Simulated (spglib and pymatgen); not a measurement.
Li(TaS2)2 in P-3m1

Space group P-3m1 (No. 164); a = b = 3.360 Å, c = 12.893 Å, α = β = 90.00°, γ = 120.00°

| atom | site | symmetry | x | y | z |
|---|---|---|---|---|---|
| Li | 1b | -3m. | 0.0000 | 0.0000 | 0.5000 |
| Ta | 2c | 3m. | 0.0000 | 0.0000 | 0.2470 |
| S | 2d | 3m. | 0.3333 | 0.6667 | 0.3705 |
| S | 2d | 3m. | 0.3333 | 0.6667 | 0.1286 |

Q: Do the factor-group analysis of the Γ-point phonons.

A: Point group -3m, 7 atoms in the primitive cell, 21 modes. Γ = 3A1g + 3Eg + 4A2u + 4Eu. Acoustic: A2u + Eu. IR active: 3A2u + 3Eu. Raman active: 3A1g + 3Eg. Silent: none. (Labels as in phonopy's character tables, standard setting.)

The structure is the DFT-relaxed one (GGA, GGA+U or r2SCAN) of Materials Project entry mp-1222716. By spglib and pymatgen, symprec 0.01 Å.
